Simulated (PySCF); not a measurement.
Gas-phase reaction: 3 WF6 + 2 HF + WO2(OH)2 ⇌ 4 WF5OH

Method: PySCF energies plus ideal-gas RRHO corrections (1 bar). † marks an energy on the PBE0/def2-TZVP geometry and frequencies; other levels use their own. All species are closed-shell singlets. B3LYP is the form with VWN-RPA correlation. W: scalar-relativistic def2 core potential, no spin-orbit coupling. No R ln 2 is added for the mirror-image form of WO2(OH)2. WF5OH: computed as isolated molecules; such fragments, hydroxides, amides, oligomers or adducts are transient or little studied in the gas. The harmonic model lacks anharmonicity and excited electronic states, which grow with temperature; levels with a mode under 35 cm⁻¹ are left out. Soft modes under 120 cm⁻¹ make the harmonic entropy rough for WF5OH.

```json
[
 {"level": "B3LYP/def2-TZVP†", "ΔE electronic, kJ": "-159", "ΔH°(298 K), kJ": "-152", "ΔS°(298 K), J/K": "-156", "ΔG°(1200 K), kJ": "19"},
 {"level": "PBE0/def2-QZVP†", "ΔE electronic, kJ": "-154", "ΔH°(298 K), kJ": "-148", "ΔS°(298 K), J/K": "-156", "ΔG°(1200 K), kJ": "24"},
 {"level": "PBE0/def2-TZVP", "ΔE electronic, kJ": "-167", "ΔH°(298 K), kJ": "-160", "ΔS°(298 K), J/K": "-156", "ΔG°(1200 K), kJ": "11"},
 {"level": "r2SCAN/def2-TZVP†", "ΔE electronic, kJ": "-199", "ΔH°(298 K), kJ": "-192", "ΔS°(298 K), J/K": "-156", "ΔG°(1200 K), kJ": "-21"},
 {"level": "ωB97X-V/def2-TZVP†", "ΔE electronic, kJ": "-181", "ΔH°(298 K), kJ": "-175", "ΔS°(298 K), J/K": "-156", "ΔG°(1200 K), kJ": "-3"}
]
```
ΔH° is lowest at r2SCAN/def2-TZVP† and highest at PBE0/def2-QZVP†. No reference value is set beside these.
